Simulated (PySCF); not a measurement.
C2H2, SMILES [C]=C (connectivity only; charge and spin as stated), neutral, multiplicity 1.

Geometry optimised at PBE0-D3(BJ)/def2-TZVPD. The isomer is the one that the SMILES or the coordinates give; other isomers of the formula were not compared.

All values below come from PySCF with SMD-B3LYP/def2-SVP.

Solvation free energies are E(SMD) − E(gas) at the gas-phase geometry, for 1 M in both phases. In vacuum the dipole moment is 2.42 D.

Q: Rank water, ethanol, diethylether by solvation free energy, most negative first.

A: ethanol (-2.9 kcal/mol), diethylether (-2.4 kcal/mol), water (-1.7 kcal/mol)
